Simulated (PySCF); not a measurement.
Gas-phase reaction: 2 As₂ = As₄

Computed with PySCF (xtb for GFN2) and rigid-rotor harmonic-oscillator thermochemistry at 1 bar. † marks an energy on the PBE0/def2-TZVP geometry and frequencies; other levels use their own. MP2 freezes the core. 6-31G* has spherical d functions here. All species are closed-shell singlets. B3LYP is the form with VWN-RPA correlation. As: all electrons, no relativistic terms. MP2 isn't extrapolated to the basis-set limit.

```
level             ΔH°(298 K), kJ
----------------  --------------
B3LYP/6-31G*                -213
B3LYP/def2-TZVP†      (withheld)
GFN2-xTB                    -187
HF/6-31G*                   -177
HF/def2-TZVP†         (withheld)
MP2/def2-TZVPP†       (withheld)
PBE/def2-TZVP†              -270
PBE0/def2-SVP†        (withheld)
```

Task: Some entries are withheld; supply them.

Result: 
- B3LYP/def2-TZVP†, ΔH°(298 K), kJ: -209
- HF/def2-TZVP†, ΔH°(298 K), kJ: -194
- MP2/def2-TZVPP†, ΔH°(298 K), kJ: -272
- PBE0/def2-SVP†, ΔH°(298 K), kJ: -272
